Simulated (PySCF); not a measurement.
Gas-phase reaction: 2 TiCl₄.H₂O + Ti(OH)₄ + TiO₂ → 4 TiCl₂(OH)₂

Computed with PySCF and rigid-rotor harmonic-oscillator thermochemistry at 1 bar. † marks an energy on the PBE0/def2-TZVP geometry and frequencies. MP2 freezes the core. All species are closed-shell singlets. Adducts (TiCl₄.H₂O) have no counterpoise correction, and HF, PBE, BLYP, B3LYP and PBE0 lack dispersion. TiCl₄.H₂O, Ti(OH)₄, TiCl₂(OH)₂: computed as isolated molecules; such fragments, hydroxides, amides, oligomers or adducts are transient or little studied in the gas. MP2 isn't extrapolated to the basis-set limit; its ΔH°(298 K) is -409.9 kJ in def2-SVP and -399.1 kJ in def2-TZVPP. The harmonic model lacks anharmonicity and excited electronic states, which grow with temperature; levels with a mode under 35 cm⁻¹ are left out. Soft modes under 120 cm⁻¹ make the harmonic entropy rough for TiCl₄.H₂O, TiCl₂(OH)₂.

ΔH° and ΔS° at 298 K: MP2/def2-SVP† -410 kJ, 49 J/K; MP2/def2-TZVPP† -399 kJ, 49 J/K; PBE/def2-TZVP† -486 kJ, 49 J/K; r2SCAN/def2-TZVP† -514 kJ, 49 J/K; ωB97X-V/def2-TZVP† -538 kJ, 49 J/K.

Q: With the heat capacities included, give log10 K (1 bar) at 600, 800, 1000, 1400, 2000 K from MP2/def2-SVP†, MP2/def2-TZVPP†, PBE/def2-TZVP†, r2SCAN/def2-TZVP†, ωB97X-V/def2-TZVP†.

A: 
| T (K) | MP2/def2-SVP† | MP2/def2-TZVPP† | PBE/def2-TZVP† | r2SCAN/def2-TZVP† | ωB97X-V/def2-TZVP† |
|---|---|---|---|---|---|
| 600 | 38.4 | 37.5 | 45.0 | 47.4 | 49.6 |
| 800 | 29.6 | 28.9 | 34.5 | 36.4 | 38.0 |
| 1000 | 24.3 | 23.8 | 28.3 | 29.7 | 31.0 |
| 1400 | 18.3 | 17.9 | 21.2 | 22.2 | 23.1 |
| 2000 | 13.8 | 13.6 | 15.8 | 16.6 | 17.2 |
